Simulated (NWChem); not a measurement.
System meant: C₂H₃ClF₂Si; SMILES C(/[Si@H](F)Cl)=C/F

Here is an NWChem input.

```
start job
memory heap 200 mb stack 900 mb global 1100 mb
geometry units angstroms noautoz
  F     -0.184530     2.625470    -0.808091
  C     -0.267014     2.242931     0.459318
  C     -0.345918     0.963646     0.823768
  Si    -0.332344    -0.459918    -0.352008
  F     -1.832957    -1.045040    -0.525756
  Cl     0.794133    -1.966460     0.479365
  H     -0.261351     3.099594     1.142700
  H     -0.412273     0.773424     1.899381
  H      0.187903    -0.138958    -1.697209
end
basis spherical
  * library def2-svp
end
dft
  xc pbe0
  iterations 4
  mulliken
end
task dft energy
```

End of the output:

```
    Atom       Charge   Shell Charges
 -----------   ------   -------------------------------------------------------
    1 F    9     9.05   1.98  1.01  0.73  3.21  2.11  0.01
    2 C    6     5.88   1.97  0.61  0.31  1.77  1.04  0.18
    3 C    6     6.30   1.97  0.63  0.35  1.93  1.37  0.06
    4 Si  14    13.51   2.00  1.93  0.64  0.31  5.81  1.22  0.95  0.64
    5 F    9     9.20   1.98  1.02  0.77  3.21  2.23  0.01
    6 Cl  17    17.05   2.00  1.96  1.04  0.80  5.82  2.26  3.16  0.02
    7 H    1     0.97   0.64  0.26  0.07
    8 H    1     0.94   0.61  0.25  0.07
    9 H    1     1.09   0.65  0.42  0.03

 center of mass
 --------------
 x =  -0.03470902 y =   0.05361535 z =   0.02501903

 moments of inertia (a.u.)
 ------------------
        1473.359509690073           0.000000000000           0.000000000000
           0.000000000000         447.710598109889          -0.000000000000
           0.000000000000          -0.000000000000        1705.965382720304

     Multipole analysis of the density
     ---------------------------------

     L   x y z        total         alpha         beta         nuclear
     -   - - -        -----         -----         ----         -------
     0   0 0 0     -0.000000    -32.000000    -32.000000     64.000000

     1   1 0 0      0.544798      0.272399      0.272399      0.000000
     1   0 1 0     -0.779466     -0.389733     -0.389733      0.000000
     1   0 0 1     -0.330230     -0.165115     -0.165115     -0.000000

     2   2 0 0    -37.010317   -101.776847   -101.776847    166.543378
     2   1 1 0     -1.263309      2.530000      2.530000     -6.323308
     2   1 0 1     -1.707752      2.728525      2.728525     -7.164802
     2   0 2 0    -34.713522   -356.393139   -356.393139    678.072756
     2   0 1 1      2.487409     -4.268143     -4.268143     11.023694
     2   0 0 2    -33.603437    -49.745075    -49.745075     65.886713

 ------------------------------------------------------------------------
 dft energy failed                                                                                  0
 ------------------------------------------------------------------------
 ------------------------------------------------------------------------
  current input line :
    22: task dft energy
 ------------------------------------------------------------------------
 ------------------------------------------------------------------------
 This type of error is most commonly associated with calculations not reaching convergence criteria
 ------------------------------------------------------------------------
 For more information see the NWChem manual at https://nwchemgit.github.io

0:dft energy failed:Received an Error in Communication
```

Q: What is wrong, and how is it mended?

A: Convergence was not reached. Cause: the SCF was allowed too few iterations. This input runs:
```
start job
memory heap 200 mb stack 900 mb global 1100 mb
geometry units angstroms noautoz
  F     -0.184530     2.625470    -0.808091
  C     -0.267014     2.242931     0.459318
  C     -0.345918     0.963646     0.823768
  Si    -0.332344    -0.459918    -0.352008
  F     -1.832957    -1.045040    -0.525756
  Cl     0.794133    -1.966460     0.479365
  H     -0.261351     3.099594     1.142700
  H     -0.412273     0.773424     1.899381
  H      0.187903    -0.138958    -1.697209
end
basis spherical
  F library def2-svp
  C library def2-svp
  Si library def2-svp
  Cl library def2-svp
  H library def2-svp
end
dft
  xc pbe0
  iterations 150
  mulliken
end
task dft energy
```
It converges to -1026.48000 Ha (PBE0/def2-SVP).
